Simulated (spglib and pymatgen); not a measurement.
Space group Fmm2 (No. 42); a = 3.473 Å, b = 24.313 Å, c = 6.018 Å, α = 90.00°, β = 90.00°, γ = 90.00°

```json
[
 {"atom": "Ta", "site": "4a", "symmetry": "mm2", "x": "0.0000", "y": "0.0000", "z": "0.9185"},
 {"atom": "Se", "site": "8c", "symmetry": "m..", "x": "0.0000", "y": "0.0684", "z": "0.2518"}
]
```

Problem. Which lines does a powder of this crystal give with neutron radiation (λ = 1.5401 Å)?

Solution. Simulated powder pattern, neutron, λ = 1.5401 Å (kinematic, ideal powder, no thermal factors, coherent scattering alone; the 30 strongest lines at most, above 1 %, up to 2θ = 90°):

```json
[
 {"2θ (°)": "7.26", "I/Imax (%)": "100", "hkl": "(020)"},
 {"2θ (°)": "29.66", "I/Imax (%)": "4.0", "hkl": "(002)"},
 {"2θ (°)": "29.90", "I/Imax (%)": "13", "hkl": "(111)"},
 {"2θ (°)": "30.57", "I/Imax (%)": "3.3", "hkl": "(022)"},
 {"2θ (°)": "31.70", "I/Imax (%)": "2.7", "hkl": "(131)"},
 {"2θ (°)": "35.04", "I/Imax (%)": "11", "hkl": "(151)"},
 {"2θ (°)": "37.18", "I/Imax (%)": "9.0", "hkl": "(062)"},
 {"2θ (°)": "39.59", "I/Imax (%)": "20", "hkl": "(171)"},
 {"2θ (°)": "42.22", "I/Imax (%)": "8.5", "hkl": "(082)"},
 {"2θ (°)": "45.06", "I/Imax (%)": "11", "hkl": "(191)"},
 {"2θ (°)": "52.64", "I/Imax (%)": "3.8", "hkl": "(0 14 0)"},
 {"2θ (°)": "52.66", "I/Imax (%)": "4.0", "hkl": "(200)"},
 {"2θ (°)": "52.78", "I/Imax (%)": "14", "hkl": "(113)"},
 {"2θ (°)": "53.23", "I/Imax (%)": "4.5", "hkl": "(220)"},
 {"2θ (°)": "53.93", "I/Imax (%)": "3.7", "hkl": "(133)"},
 {"2θ (°)": "58.00", "I/Imax (%)": "2.9", "hkl": "(1 13 1)"},
 {"2θ (°)": "65.32", "I/Imax (%)": "4.1", "hkl": "(1 15 1)"},
 {"2θ (°)": "66.19", "I/Imax (%)": "3.5", "hkl": "(064)"},
 {"2θ (°)": "66.21", "I/Imax (%)": "6.9", "hkl": "(262)"},
 {"2θ (°)": "69.66", "I/Imax (%)": "3.8", "hkl": "(084)"},
 {"2θ (°)": "69.68", "I/Imax (%)": "7.7", "hkl": "(282)"},
 {"2θ (°)": "74.46", "I/Imax (%)": "6.7", "hkl": "(1 13 3)"},
 {"2θ (°)": "77.68", "I/Imax (%)": "4.3", "hkl": "(2 14 0)"},
 {"2θ (°)": "81.05", "I/Imax (%)": "8.5", "hkl": "(1 15 3)"},
 {"2θ (°)": "84.66", "I/Imax (%)": "3.2", "hkl": "(2 16 0)"},
 {"2θ (°)": "85.27", "I/Imax (%)": "2.8", "hkl": "(2 14 2)"},
 {"2θ (°)": "88.13", "I/Imax (%)": "2.8", "hkl": "(155)"},
 {"2θ (°)": "88.17", "I/Imax (%)": "2.8", "hkl": "(351)"},
 {"2θ (°)": "88.45", "I/Imax (%)": "3.5", "hkl": "(1 17 3)"},
 {"2θ (°)": "89.41", "I/Imax (%)": "4.9", "hkl": "(264)"}
]
```

Structure: Materials Project mp-8954, relaxed with DFT. Analysis: spglib and pymatgen, 0.01 Å.
